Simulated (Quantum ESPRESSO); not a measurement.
K2LiYBr6, space group Fm-3m (No. 225):

```yaml
crystal:
  lattice:
    - [0.00000, 5.51358, 5.51358]
    - [5.51358, 0.00000, 5.51358]
    - [5.51358, 5.51358, 0.00000]
  atoms:
    - { symbol: K, position: [0.75000, 0.75000, 0.75000] }
    - { symbol: K, position: [0.25000, 0.25000, 0.25000] }
    - { symbol: Li, position: [0.50000, 0.50000, 0.50000] }
    - { symbol: Y, position: [0.00000, 0.00000, 0.00000] }
    - { symbol: Br, position: [0.74724, 0.25276, 0.25276] }
    - { symbol: Br, position: [0.25276, 0.74724, 0.74724] }
    - { symbol: Br, position: [0.25276, 0.74724, 0.25276] }
    - { symbol: Br, position: [0.74724, 0.25276, 0.74724] }
    - { symbol: Br, position: [0.25276, 0.25276, 0.74724] }
    - { symbol: Br, position: [0.74724, 0.74724, 0.25276] }
```
The cell comes from the Materials Project (a computed structure). It is K2LiYBr6 in Fm-3m; whether this form has been observed was not checked. Stability against distortions was not tested. The run has no spin polarisation.

```json
[
 {"site": "K", "Wyckoff letter": "c", "site symmetry": "-43m"},
 {"site": "Li", "Wyckoff letter": "b", "site symmetry": "m-3m"},
 {"site": "Y", "Wyckoff letter": "a", "site symmetry": "m-3m"},
 {"site": "Br", "Wyckoff letter": "e", "site symmetry": "4mm"}
]
```

Cores are frozen. Against all-electron runs on small test molecules, this scheme's |Vzz| missed by −5 % on Br.

**Question.** Where does symmetry force the field gradient to vanish or to be axial, and what does the PAW reconstruction of the field gradient on a scalar-relativistic PBE ground state (a modified build of Quantum ESPRESSO, JTH datasets) give?

**Answer.** 
```tsv
site	by symmetry	Vzz (a.u.)	η_Q
K	vanishes (cubic site)	0	–
Li	vanishes (cubic site)	0	–
Y	vanishes (cubic site)	0	–
Br	axial, η = 0 (an axis of order 3 or more)	1.051	0.00
```
